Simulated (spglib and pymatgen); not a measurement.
**Eu₃(GaNi)₄ in I-43m**

```cif
data_Eu6Ga8Ni8
_chemical_formula_sum 'Eu6 Ga8 Ni8'
_space_group_name_H-M_alt 'I-43m'
_space_group_IT_number 217
_space_group_name_Hall 'I -4 2 3'
_cell_length_a 7.41938
_cell_length_b 7.41938
_cell_length_c 7.41938
_cell_angle_alpha 90.000
_cell_angle_beta 90.000
_cell_angle_gamma 90.000
loop_
_atom_site_label
_atom_site_type_symbol
_atom_site_symmetry_multiplicity
_atom_site_Wyckoff_symbol
_atom_site_fract_x
_atom_site_fract_y
_atom_site_fract_z
_atom_site_occupancy
Eu1 Eu 6 b 0.00000 0.00000 0.50000 1
Ga1 Ga 8 c 0.19557 0.19557 0.19557 1
Ni1 Ni 8 c 0.37860 0.37860 0.37860 1
```

Task: How many optical modes are there at Γ, of which symmetry, and which show in IR and Raman spectra?

Result: Point group -43m, 11 atoms in the primitive cell, 33 modes. Γ = 2A1 + 2E + 3T1 + 6T2. Acoustic: T2. IR active: 5T2. Raman active: 2A1 + 2E + 5T2. Silent: 3T1. (Labels as in phonopy's character tables, standard setting.)

Task: State what symmetry allows for the dielectric, piezoelectric and elastic tensors.

Result: 
```
Property                                                                               Result
------------------------  -------------------------------------------------------------------
Point group                                                                              -43m
Centre of inversion                                                                        no
Chiral (Sohncke) group                                                                     no
Spontaneous polarisation                                                            forbidden
Dielectric tensor                                       1 independent; non-zero ε11, ε22, ε33
Piezoelectric tensor                                    1 independent; non-zero d14, d25, d36
Elastic tensor            3 independent; non-zero C11, C12, C13, C22, C23, C33, C44, C55, C66
```

(Cartesian frame: a along x, b in the xy plane; Voigt indices.)

Structure: Materials Project mp-636287, relaxed with DFT. By spglib and pymatgen, symprec 0.01 Å.
